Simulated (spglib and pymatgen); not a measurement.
A powder of Ce₂AlFe₃ is trigonal.

Simulated powder pattern, Fe Kα, λ = 1.93735 Å (kinematic, ideal powder, no thermal factors, no anomalous dispersion; the 18 strongest lines at most, above 1 %, up to 2θ = 90°):

| 2θ (°) | I/Imax (%) |
|---|---|
| 25.94 | 53 |
| 42.97 | 65 |
| 43.12 | 100 |
| 50.88 | 86 |
| 50.95 | 85 |
| 51.08 | 71 |
| 53.34 | 32 |
| 53.59 | 3.0 |
| 68.74 | 8.2 |
| 68.90 | 2.3 |
| 71.02 | 6.5 |
| 78.76 | 12 |
| 78.86 | 36 |
| 79.17 | 10 |
| 84.64 | 21 |
| 84.74 | 35 |
| 84.90 | 11 |
| 85.10 | 9.2 |

Task: Assign Miller indices and find the cell.

Result: Centring R, a = b = 5.2892 Å, c = 12.8922 Å, α = β = 90.00°, γ = 120.00°. Lines: 25.94° (1 0 -1 1), 42.97° (1 1 -2 0), 43.12° (1 0 -1 4), 50.88° (0 2 -2 1), 50.95° (1 1 -2 3), 51.08° (0 1 -1 5), 53.34° (2 0 -2 2), 53.59° (0006), 68.74° (2 1 -3 1), 68.90° (2 0 -2 5), 71.02° (1 1 -2 6), 78.76° (3 0 -3 0), 78.86° (2 1 -3 4), 79.17° (0 1 -1 8), 84.64° (3 0 -3 3)+(0 3 -3 3), 84.74° (1 2 -3 5), 84.90° (0 2 -2 7), 85.10° (0009). The structure behind the pattern has space group R-3m, hexagonal axes (No. 166); the lines alone need not fix it.

Structure: Materials Project mp-1226839, relaxed with DFT. (spglib and pymatgen; tolerance 0.01 Å.)
